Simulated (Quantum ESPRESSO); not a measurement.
# Input and output of a self-consistent single point for CoGa (Pm-3m, 2 atoms in the cell) (Quantum ESPRESSO)

Method of the run: PBE, PseudoDojo standard norm-conserving (PBE) pseudopotentials (plane waves; Quantum ESPRESSO).

This input was run:

```fortran
&CONTROL
 calculation = 'scf'
 prefix = 'scf'
 outdir = './tmp'
 pseudo_dir = './'
 tprnfor = .true.
 tstress = .true.
/
&SYSTEM
 ibrav = 0
 nat = 2
 ntyp = 2
 ecutwfc = 100
 occupations = 'smearing'
 smearing = 'fermi-dirac'
 degauss = 0.0073499
/
&ELECTRONS
 conv_thr = 1.0e-11
 mixing_beta = 0.7
/
ATOMIC_SPECIES
Ga    69.7230  Ga.upf
Co    58.9332  Co.upf
ATOMIC_POSITIONS {crystal}
Ga    0.5000000000    0.5000000000    0.5000000000
Co    0.0000000000    0.0000000000    0.0000000000
K_POINTS {automatic}
8 8 8  0 0 0
CELL_PARAMETERS {bohr}
   5.4424112389     0.0000000000     0.0000000000
   0.0000000000     5.4424112389     0.0000000000
   0.0000000000     0.0000000000     5.4424112389
```

Output (repeated stretches shortened):

```
     Message from routine setup:
     using ibrav=0 with symmetry is DISCOURAGED, use correct ibrav instead
     G-vector sticks info
     --------------------
     sticks:   dense  smooth     PW     G-vecs:    dense   smooth      PW
     Sum         949     949    293                21879    21879    3695

     bravais-lattice index     =            0
     lattice parameter (alat)  =       5.4424  a.u.
     unit-cell volume          =     161.2034 (a.u.)^3
     number of atoms/cell      =            2
     number of atomic types    =            2
     number of electrons       =        30.00
     number of Kohn-Sham states=           19
     kinetic-energy cutoff     =     100.0000  Ry
     charge density cutoff     =     400.0000  Ry
     scf convergence threshold =      1.0E-11
     mixing beta               =       0.7000
     number of iterations used =            8  plain     mixing
     Exchange-correlation= PBE
                           (   1   4   3   4   0   0   0)

     crystal axes: (cart. coord. in units of alat)
               a(1) = (   1.000000   0.000000   0.000000 )
               a(2) = (   0.000000   1.000000   0.000000 )
               a(3) = (   0.000000   0.000000   1.000000 )

     reciprocal axes: (cart. coord. in units 2 pi/alat)
               b(1) = (  1.000000  0.000000  0.000000 )
               b(2) = (  0.000000  1.000000  0.000000 )
               b(3) = (  0.000000  0.000000  1.000000 )

     ./Ga.upf
     Pseudo is Norm-conserving + core correction, Zval = 13.0
     Using radial grid of 1902 points,  6 beta functions with:

     ./Co.upf
     Pseudo is Norm-conserving + core correction, Zval = 17.0
     Using radial grid of 1388 points,  6 beta functions with:

     atomic species   valence    mass     pseudopotential
     Ga               13.00    69.72300     Ga( 1.00)
     Co               17.00    58.93320     Co( 1.00)

     48 Sym. Ops., with inversion, found

   Cartesian axes

     site n.     atom                  positions (alat units)
         1        Ga     tau(   1) = (   0.5000000   0.5000000   0.5000000  )
         2        Co     tau(   2) = (   0.0000000   0.0000000   0.0000000  )

     number of k points=    35  Fermi-Dirac smearing, width (Ry)=  0.0073
                       cart. coord. in units 2pi/alat
        k(    1) = (   0.0000000   0.0000000   0.0000000), wk =   0.0039062
        k(    2) = (   0.0000000   0.0000000   0.1250000), wk =   0.0234375
        k(    3) = (   0.0000000   0.0000000   0.2500000), wk =   0.0234375
   [... 32 lines left out ...]

     Dense  grid:    21879 G-vectors     FFT dimensions: (  36,  36,  36)

     Initial potential from superposition of free atoms

     starting charge      29.9970, renormalised to      30.0000

     Self-consistent Calculation

     iteration #  1     ecut=   100.00 Ry     beta= 0.70
     Davidson diagonalization with overlap
     ethr =  1.00E-02,  avg # of iterations =  3.6

     total energy              =    -458.79591136 Ry
     estimated scf accuracy    <       0.38951011 Ry

     iteration #  2     ecut=   100.00 Ry     beta= 0.70
     Davidson diagonalization with overlap
     ethr =  1.30E-03,  avg # of iterations =  3.0

     total energy              =    -458.47128468 Ry
     estimated scf accuracy    <       4.78092594 Ry

     iteration #  3     ecut=   100.00 Ry     beta= 0.70
     Davidson diagonalization with overlap
     ethr =  1.30E-03,  avg # of iterations =  3.1

     total energy              =    -459.05589464 Ry
     estimated scf accuracy    <       0.00294967 Ry

   [... 6 blocks of this kind left out ...]

     iteration # 10     ecut=   100.00 Ry     beta= 0.70
     Davidson diagonalization with overlap
     ethr =  1.11E-12,  avg # of iterations =  1.9

     total energy              =    -459.05690870 Ry
     estimated scf accuracy    <          1.5E-11 Ry

     iteration # 11     ecut=   100.00 Ry     beta= 0.70
     Davidson diagonalization with overlap
     ethr =  1.00E-13,  avg # of iterations =  2.1

     End of self-consistent calculation

          k = 0.0000 0.0000 0.0000 (  2777 PWs)   bands (ev):

   -76.6968 -39.9803 -39.9803 -39.9803   2.8017   2.8017   3.1431   3.1431
     3.1431   5.9222  15.4544  15.4544  17.2963  17.2963  17.2963  23.1869
    23.1869  23.1869  28.9664

          k = 0.0000 0.0000 0.1250 (  2741 PWs)   bands (ev):

   -76.6964 -39.9858 -39.9798 -39.9798   2.8096   2.8412   3.1287   3.1287
     3.1463   6.2174  15.3814  15.4868  17.1091  17.1091  17.2975  21.3452
    23.6977  23.6977  29.0186

   [... 33 blocks of this kind left out ...]

     the Fermi energy is    17.9864 ev

!    total energy              =    -459.05690870 Ry
     estimated scf accuracy    <          3.1E-13 Ry
     smearing contrib. (-TS)   =      -0.00312060 Ry
     internal energy E=F+TS    =    -459.05378810 Ry

     The total energy is F=E-TS. E is the sum of the following terms:
     one-electron contribution =    -169.79865252 Ry
     hartree contribution      =     112.78038113 Ry
     xc contribution           =     -98.13750684 Ry
     ewald contribution        =    -303.89800986 Ry

     convergence has been achieved in  11 iterations

     Forces acting on atoms (cartesian axes, Ry/au):

     atom    1 type  1   force =     0.00000000    0.00000000    0.00000000
     atom    2 type  2   force =     0.00000000    0.00000000    0.00000000

     Total force =     0.000000     Total SCF correction =     0.000000

          total   stress  (Ry/bohr**3)                   (kbar)     P=        7.76
   0.00005276   0.00000000   0.00000000            7.76        0.00        0.00
   0.00000000   0.00005276   0.00000000            0.00        7.76        0.00
   0.00000000   0.00000000   0.00005276            0.00        0.00        7.76

   JOB DONE.
```

The run converged in 11 iterations.

The starting cell has typed, rounded lattice constants, without a prior relaxation at this level. Spin polarisation is off.
